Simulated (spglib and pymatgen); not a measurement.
Space group P6₃/mmc (No. 194); a = b = 5.019 Å, c = 16.034 Å, α = β = 90.00°, γ = 120.00°

| atom | site | symmetry | x | y | z |
|---|---|---|---|---|---|
| Pr | 2d | -6m2 | 0.6667 | 0.3333 | 0.2500 |
| Mg | 4f | 3m. | 0.6667 | 0.3333 | 0.0310 |
| Cu | 2c | -6m2 | 0.3333 | 0.6667 | 0.2500 |
| Cu | 12k | .m. | 0.1679 | 0.3358 | 0.1223 |
| Cu | 2b | -6m2 | 0.0000 | 0.0000 | 0.2500 |
| Cu | 2a | -3m. | 0.0000 | 0.0000 | 0.0000 |

List the strongest reflections for Co Kα radiation (λ = 1.79026 Å).

Simulated powder pattern, Co Kα, λ = 1.79026 Å (kinematic, ideal powder, no thermal factors, no anomalous dispersion; the 30 strongest lines at most, above 1 %, up to 2θ = 90°):

```
2θ (°)  I/Imax (%)          hkl
------  ----------  -----------
12.82           36       (0002)
23.77          7.1   (1 0 -1 0)
27.10           13   (1 0 -1 2)
30.79           22   (1 0 -1 3)
35.37          2.4   (1 0 -1 4)
39.14          6.5       (0006)
40.59           21   (1 0 -1 5)
41.79           21   (1 1 -2 0)
43.89           15   (1 1 -2 2)
46.31          3.5   (1 0 -1 6)
48.64          7.8   (2 0 -2 0)
49.12           39   (2 0 -2 1)
49.77          100   (1 1 -2 4)
52.80           16   (2 0 -2 3)
53.05           29       (0008)
55.87           13   (2 0 -2 4)
58.59          6.9   (1 1 -2 6)
59.67          3.6   (2 0 -2 5)
64.13          2.3   (2 0 -2 6)
69.19           12   (2 0 -2 7)
69.50          4.1   (2 1 -3 3)
69.72          6.0   (1 1 -2 8)
74.82          3.2   (2 0 -2 8)
75.50          6.5   (2 1 -3 5)
76.31          3.5   (3 0 -3 0)
77.78          2.8   (3 0 -3 2)
81.03          8.8   (2 0 -2 9)
82.13           23   (3 0 -3 4)
82.98          5.3  (1 1 -2 10)
89.30          2.3   (3 0 -3 6)
```

Coordinates from mp-13220 of the Materials Project (computed, not measured). (spglib and pymatgen; tolerance 0.01 Å.)
